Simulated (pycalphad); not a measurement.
**Freezing of Al-Zn alloys with rising Zn**

CALPHAD calculation (pycalphad, COST 507 light-alloy database (1999)), 1 atm. The database dates from 1999; later assessments differ in places, in temperatures and in the compounds included. Phase fractions are per mole of atoms.

Scheil-Gulliver runs (no diffusion in the solid, steps of 2 K) beside full equilibrium.

| alloy | liquidus (°C) | Scheil, half solid (°C) | Scheil, 80 % solid (°C) | Scheil, invariant end (°C) | liquid left at that end | equilibrium solidus (°C) |
|---|---|---|---|---|---|---|
| Al-40.8Zn (at.%) | 537 | 483 | at the invariant end | 381 | 0.21 | 444 |
| Al-61.2Zn (at.%) | 486 | 406 | at the invariant end | 381 | 0.41 | 401 |
| Al-81.6Zn (at.%) | 415 | at the invariant end | at the invariant end | 381 | 0.75 | 381 |
